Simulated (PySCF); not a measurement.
AlCl2, charge +1. Atoms are numbered in the order given.

```xyz
3

Al     0.0000     0.0000     0.0000
Cl     0.0000     0.0000    -1.9927
Cl     0.0000     0.0000     1.9927
```
Charge +1, spin multiplicity 1.

Geometry optimised at ωB97X-D3(BJ)/def2-TZVP. The spin state was assumed, not searched. The isomer is the one that the SMILES or the coordinates give; other isomers of the formula were not compared.

Calculation: HF/pcSseg-2 in PySCF.

GIAO shieldings, no solvent; atoms alike by connectivity are averaged. δ = σ(ref) − σ: ³⁵Cl against HCl (σ = 947.2 ppm), references at their B3LYP-D3(BJ)/def2-TZVP geometries, non-relativistic (without spin–orbit terms, shifts of atoms bonded to Cl or Br come out too high).

```json
[
 {"nucleus": "³⁵Cl", "atoms": "Cl2, Cl3", "count": "2", "δ (ppm)": "-61.1"}
]
```
